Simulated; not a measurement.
## A self-consistent single point of NiO (R3m, 4 atoms in the cell) with the unnamed code

Method: PBEsol, default PAW files made with PBE (plane waves; the unnamed code).

This input was run:

Input for the unnamed code:
```yaml
crystal:
  lattice:
    - [4.159100, 2.079550, 2.079550]
    - [2.079550, 4.159100, 2.079550]
    - [2.079550, 2.079550, 4.159100]
  atoms:
    - { symbol: Ni, position: [0.003470, 0.003470, 0.003470], spin: 2.0 }
    - { symbol: Ni, position: [0.500000, 0.500000, 0.500000], spin: -2.0 }
    - { symbol: O, position: [0.250000, 0.250000, 0.250000] }
    - { symbol: O, position: [0.750000, 0.750000, 0.750000] }
basis:
  ecutwfc: 420.0 eV
kpoints:
  mp_grid: { grid: [10, 10, 10] }
hamiltonian:
  xc: pbesol
  pseudopotentials: { kind: paw }
magnetization:
  spin_polarized: true
scf:
  occupations: { method: fermi_dirac, width: 0.01 eV }
output:
  forces: true
  eigenvalues: true
  stress: true
```

Output, abridged:

```
WARN dft: RAYON_NUM_THREADS=1 ignored (pool sized by the plan → 1); use --threads N
basis.fft_grid_basis auto: the FFT boxes are laid along the combinations [[1, 0, -1], [0, 1, -1], [0, 0, 1]] of the cell's own vectors, 2.941, 2.941 and 5.094 …
Pseudopotentials: kind: paw
Pseudopotential: Ni, paw, valence charge 18
Pseudopotential: O, paw, valence charge 6
Crystal: 4 atoms, lattice volume = 35.972 Å³
Basis set: ecut = 420 eV, 683 PW (Γ), FFT grids on a1−a3, a2−a3, a3, exchange–correlation on 40×40×72 points (8 copies of the dense FFT grid, shifted against one another)
Bands: 32, of which v1, the nominal top of the filled ones, is band 24 counted from 1 (23 counted from 0)
Symmetry: 6 space group operations
Space group: R3m (ITA 160), of the structure as read, at distance tolerance 3.3e-5 Å
Magnetic group: BNS 160.65 (UNI 1295), of the structure as read, at distance tolerance 3.3e-5 Å
k-points: 116 of 1000 (time reversal used)
PAW frozen core: Ni, regenerated for the run's functional, and the local potential with it
PAW frozen core: O, regenerated for the run's functional, and the local potential with it
Initial density: superposition of atomic densities (chi_scale 0.1, normalization cell, long waves kept (reshape's long-wave potential 0.01 eV rms))
Starting moments: Σ|m| = 4 μB on 2 of 4 sites
Starting magnetic order: compensated ferrimagnet; no operation exchanges its spin sublattices
Initial wavefunctions: pseudopotential atomic-orbital guess
Eigensolver: davidson
Functional: x = pbesol(κ = 0.804, μ = 0.12345679012345678), c = pbesol(β = 0.046)
SCF iter   1: F=—  HF=-12727.107380 eV  |F-HF|=—  |Δ(HF+E_count)|=         —  Δρ=1.58e-1 (↑1.58e-1 ↓1.58e-1)  dr2=1.49e1  dr2_m=3.34e0  M=0.002 μB ∫|m|=2.069 μB  β_m=0.30  ethr=3.10e-3  ⟨swp⟩=5.1  Hψ=27309  notcnv=0
Mixer restart at iter 1: flushing history
all-band conjugate gradients solve this SCF's bands
preconditioner: auto → Kerker (q_TF=auto, 2.863 Å⁻¹)
spin=Collinear: Kerker preconditioning applied to the charge; magnetization (m = ρ↑ − ρ↓) channel mixes plain (no charge-response kernel on spin).
SCF iter   2: F=—  HF=-12728.101076 eV  |F-HF|=—  |Δ(HF+E_count)|=   9.94e-1  Δρ=6.22e-2 (↑6.22e-2 ↓6.20e-2)  dr2=1.58e0  dr2_m=6.22e-1  M=0.000 μB ∫|m|=2.677 μB  β_m=0.37  ethr=3.10e-3  ⟨swp⟩=3.0  Hψ=16284  notcnv=0  defer=786
preconditioner: auto → none
SCF iter   3: F=—  HF=-12728.780719 eV  |F-HF|=—  |Δ(HF+E_count)|=   6.80e-1  Δρ=3.22e-2 (↑3.22e-2 ↓3.22e-2)  dr2=4.66e-1  dr2_m=1.61e-1  M=0.000 μB ∫|m|=2.753 μB  β_m=0.54  ethr=3.10e-3  ⟨swp⟩=2.0  Hψ=10336  notcnv=0  defer=812
SCF iter   4: F=—  HF=-12729.081347 eV  |F-HF|=—  |Δ(HF+E_count)|=   3.01e-1  Δρ=1.48e-2 (↑1.39e-2 ↓1.48e-2)  dr2=2.45e-1  dr2_m=1.10e-2  M=0.000 μB ∫|m|=2.892 μB  β_m=0.41  ethr=9.71e-4  ⟨swp⟩=2.8  Hψ=11439  notcnv=0  defer=812
SCF iter   5: F=—  HF=-12729.044646 eV  |F-HF|=—  |Δ(HF+E_count)|=   3.67e-2  Δρ=7.82e-3 (↑7.82e-3 ↓7.30e-3)  dr2=2.35e-2  dr2_m=7.88e-3  M=0.000 μB ∫|m|=2.889 μB  β_m=0.54  ethr=5.10e-4  ⟨swp⟩=2.0  Hψ=10316  notcnv=0  defer=820
SCF iter   6: F=—  HF=-12729.047181 eV  |F-HF|=—  |Δ(HF+E_count)|=   2.53e-3  Δρ=2.90e-3 (↑1.60e-3 ↓2.90e-3)  dr2=2.44e-3  dr2_m=7.98e-4  M=0.000 μB ∫|m|=2.893 μB  β_m=0.65  ethr=4.89e-5  ⟨swp⟩=2.9  Hψ=11761  notcnv=0  defer=820
SCF iter   7: F=—  HF=-12729.049791 eV  |F-HF|=—  |Δ(HF+E_count)|=   2.61e-3  Δρ=4.58e-3 (↑4.58e-3 ↓3.77e-3)  dr2=2.08e-2  dr2_m=2.46e-4  M=0.000 μB ∫|m|=2.898 μB  β_m=0.45  ethr=5.08e-6  ⟨swp⟩=3.0  Hψ=14787  notcnv=0  defer=820  recentre
SCF iter   8: F=—  HF=-12729.047288 eV  |F-HF|=—  |Δ(HF+E_count)|=   2.50e-3  Δρ=7.59e-4 (↑3.38e-4 ↓7.59e-4)  dr2=2.75e-4  dr2_m=3.36e-5  M=0.000 μB ∫|m|=2.899 μB  β_m=0.45  ethr=5.08e-6  ⟨swp⟩=3.4  Hψ=15627  notcnv=0  defer=820
SCF iter   9: F=—  HF=-12729.047370 eV  |F-HF|=—  |Δ(HF+E_count)|=   8.24e-5  Δρ=1.60e-4 (↑1.60e-4 ↓1.19e-4)  dr2=2.11e-6  dr2_m=5.87e-6  M=0.000 μB ∫|m|=2.898 μB  β_m=0.53  ethr=5.72e-7  ⟨swp⟩=2.0  Hψ=9742  notcnv=0  defer=820
SCF iter  10: F=—  HF=-12729.047388 eV  |F-HF|=—  |Δ(HF+E_count)|=   1.73e-5  Δρ=1.33e-4 (↑1.33e-4 ↓1.28e-4)  dr2=1.43e-5  dr2_m=6.56e-7  M=0.000 μB ∫|m|=2.897 μB  β_m=0.53  ethr=4.40e-9  ⟨swp⟩=2.0  Hψ=12992  notcnv=0  defer=820
SCF iter  11: F=—  HF=-12729.047391 eV  |F-HF|=—  |Δ(HF+E_count)|=   3.74e-6  Δρ=1.13e-4 (↑1.13e-4 ↓1.11e-4)  dr2=7.32e-6  dr2_m=1.39e-6  M=0.000 μB ∫|m|=2.898 μB  β_m=0.44  ethr=4.40e-9  ⟨swp⟩=2.0  Hψ=13346  notcnv=0  defer=820
SCF iter  12: F=—  HF=-12729.047390 eV  |F-HF|=—  |Δ(HF+E_count)|=   1.59e-6  Δρ=4.06e-5 (↑4.06e-5 ↓4.02e-5)  dr2=8.59e-7  dr2_m=1.91e-7  M=0.000 μB ∫|m|=2.898 μB  β_m=0.72  ethr=4.40e-9  ⟨swp⟩=2.0  Hψ=9312  notcnv=0  defer=820
SCF iter  13: F=—  HF=-12729.047390 eV  |F-HF|=—  |Δ(HF+E_count)|=   1.97e-7  Δρ=1.36e-5 (↑1.15e-5 ↓1.36e-5)  dr2=1.18e-7  dr2_m=1.54e-8  M=0.000 μB ∫|m|=2.897 μB  β_m=0.51  ethr=1.79e-9  ⟨swp⟩=2.5  Hψ=9918  notcnv=0  defer=820
SCF iter  14: F=-12729.047389 eV  HF=-12729.047390 eV  |F-HF|=4.67e-8  |Δ(HF+E_count)|=   9.26e-9  Δρ=7.13e-6 (↑7.13e-6 ↓5.31e-6)  dr2=5.07e-8  dr2_m=2.75e-9  M=0.000 μB ∫|m|=2.897 μB  ethr=2.08e-10  ⟨swp⟩=9.7  Hψ=33197  notcnv=0
SCF 1 converged in 14 iterations: F = -12729.047389 eV  dr2 = 5.07e-8
SCF converged after 14 iterations
Magnetization: 0.0000 μB (24.0000 up, 24.0000 down)
Absolute magnetization: 2.8972 μB (∫|ρ↑−ρ↓|, with the PAW one-centre terms)
Spin contamination: 1.4203 ħ² per cell (⟨S²⟩ above its minimum at these occupations)
Per-site moments (μB) at R_I (Å): [(1.3029245754953562, 0.8460754827102256), (-1.3056044924382397, 0.8578143749999997), (-0.01393616145491086, 0.8578143749999999), (0.013444621450058626, 0.8460754827102256)]
Free energy (F): -12729.047389 eV
Harris-Foulkes:  -12729.047390 eV  (|F-HF|=4.67e-8)
Internal energy: -12729.047389 eV  (E = F + TS)
E sigma→0 (E₀):  -12729.047389 eV
Fermi energy:    14.454522 eV
--- Per-component energies (eV) ---
  E_band       = -645.181898
  E_kinetic    = 904.146998
  E_local      = -7956.915592  (includes V_loc(G=0)·N_el)
  E_nonlocal   = 1387.439444
  E_hartree    = 3275.502968
  E_xc         = -309.532485
  E_vxc        = -398.973479  (∫ρ·V_xc dr)
  E_paw        = -3502.982343  (= ΣΔE_a)
  E_vpaw       = -1131.887868  (= ΣTr[D̂ρ^β])
  E_aug_tail   = 0.006089  (compensation charges beyond the density's cutoff)
  E_ewald      = -6527.177622
  E_core_change = 0.465154  (= ΣΔE_core)
  E_smearing   = -0.000000  (= −TS)
  E_closure    = -0.000000  (closes the sum)
  Σ components = -12729.047389   (vs F -12729.047389, Δ=0.00e0)
--- Forces (eV/Å), atoms counted from 1 ---
  atom   1  Ni    -0.28245983    -0.28245983    -0.28245983
  atom   2  Ni     0.16968304     0.16968304     0.16968304
  atom   3  O      0.04639869     0.04639869     0.04639869
  atom   4  O      0.06637841     0.06637841     0.06637841
  max |Σ_I F_I| component: 3.08e-7 eV/Å
--- Stress (GPa, compression-positive) ---
       -5.803003      -0.365656      -0.365656
       -0.365656      -5.803003      -0.365656
       -0.365656      -0.365656      -5.803003
  P = ⅓ Tr σ = -5.8030 GPa (-58.030 kbar)
  The stress holds the Pulay correction. Without it, at fixed plane waves, as pw.x and ABINIT print it: P = -6.5735 GPa
--- Band table (eV; the first three rows and the last of 232) ---
  k-point 0 ↑: bands = ["-89.3603", "-87.6840", "-49.9097", "-49.8864", "-49.8864", "-48.2733", "-48.2527", "-48.2527", "-5.8352", "-4.3250", "6.2186", "8.9003", "8.9003", "11.5663", "11.5952", "11.5952", "12.1881", "12.1881", "12.3133", "12.5094", [...]
  k-point 1 ↑: bands = ["-89.3601", "-87.6838", "-49.9094", "-49.8888", "-49.8870", "-48.2730", "-48.2554", "-48.2534", "-5.7276", "-4.3067", "6.3981", "8.8282", "8.9275", "10.5779", "11.1463", "11.1782", "12.2322", "12.4647", "12.5015", "12.6402", [...]
  k-point 2 ↑: bands = ["-89.3596", "-87.6832", "-49.9085", "-49.8951", "-49.8886", "-48.2721", "-48.2623", "-48.2552", "-5.4331", "-4.2553", "6.8792", "8.5608", "8.9939", "9.2483", "10.4477", "10.6152", "12.1849", "12.6223", "12.7253", "12.9695", [...]
  k-point 115 ↓: bands = ["-89.3550", "-87.6891", "-49.9089", "-49.8786", "-49.8786", "-48.2766", "-48.2591", "-48.2591", "-5.3041", "-4.9952", "8.2311", "8.4898", "9.4367", "9.4367", "10.1704", "10.1704", "12.3229", "12.3229", "12.7017", "13.2882", [...]
```

The run converged in 14 iterations.

The starting cell has typed, rounded lattice constants, without a prior relaxation at this level. Its lattice was rescaled by up to half a per cent. One atom was moved a little off its site on purpose. The magnetic order is the one reached from the typed start; others were not searched systematically. With a pressure of about -6 GPa the cell is away from its equilibrium volume at this level. The unnamed code's pressure includes its estimate of the finite-basis (Pulay) stress. Without the estimate this run gives -6.57 GPa.
